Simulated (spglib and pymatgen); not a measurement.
# Sr$_{3}$CaSi$_{8}$ in R32

```cif
data_Ca3Si24Sr9
_chemical_formula_sum 'Sr9 Ca3 Si24'
_space_group_name_H-M_alt 'R32 :H'
_space_group_IT_number 155
_space_group_name_Hall 'R 3 2"'
_cell_length_a 9.18418
_cell_length_b 9.18418
_cell_length_c 11.35031
_cell_angle_alpha 90.000
_cell_angle_beta 90.000
_cell_angle_gamma 120.000
loop_
_atom_site_label
_atom_site_type_symbol
_atom_site_symmetry_multiplicity
_atom_site_Wyckoff_symbol
_atom_site_fract_x
_atom_site_fract_y
_atom_site_fract_z
_atom_site_occupancy
Sr1 Sr 9 d 0.00000 0.25113 0.00000 1
Ca1 Ca 3 b 0.00000 0.00000 0.50000 1
Si1 Si 6 c 0.00000 0.00000 0.20487 1
Si2 Si 18 f 0.21924 0.28530 0.23395 1
```

Task: Do the factor-group analysis of the Γ-point phonons.

Result: Point group 32, 12 atoms in the primitive cell, 36 modes. Γ = 5A1 + 7A2 + 12E. Acoustic: A2 + E. IR active: 6A2 + 11E. Raman active: 5A1 + 11E. Silent: none. (Labels as in phonopy's character tables, standard setting.)

The structure is the DFT-relaxed one (GGA, GGA+U or r2SCAN) of Materials Project entry mp-1218331. Analysis: spglib and pymatgen, 0.01 Å.
